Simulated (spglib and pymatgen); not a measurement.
## HoAlRh in Pnma

Space group Pnma (No. 62); a = 6.847 Å, b = 4.128 Å, c = 7.944 Å, α = 90.00°, β = 90.00°, γ = 90.00°

```csv
atom,site,symmetry,x,y,z
Ho,4c,.m.,0.0374,0.2500,0.6796
Al,4c,.m.,0.1347,0.2500,0.0598
Rh,4c,.m.,0.2637,0.2500,0.3788
```

Problem. Generate every atomic position in the conventional cell.

Solution. 12 atoms, in fractional coordinates:

| atom | x | y | z |
|---|---|---|---|
| Ho | 0.0374 | 0.2500 | 0.6796 |
| Ho | 0.4626 | 0.7500 | 0.1796 |
| Ho | 0.5374 | 0.2500 | 0.8204 |
| Ho | 0.9626 | 0.7500 | 0.3204 |
| Al | 0.1347 | 0.2500 | 0.0598 |
| Al | 0.3653 | 0.7500 | 0.5598 |
| Al | 0.6347 | 0.2500 | 0.4402 |
| Al | 0.8653 | 0.7500 | 0.9402 |
| Rh | 0.2363 | 0.7500 | 0.8788 |
| Rh | 0.2637 | 0.2500 | 0.3788 |
| Rh | 0.7363 | 0.7500 | 0.6212 |
| Rh | 0.7637 | 0.2500 | 0.1212 |

Structure: Materials Project mp-1212088, relaxed with DFT. Analysis: spglib and pymatgen, 0.01 Å.
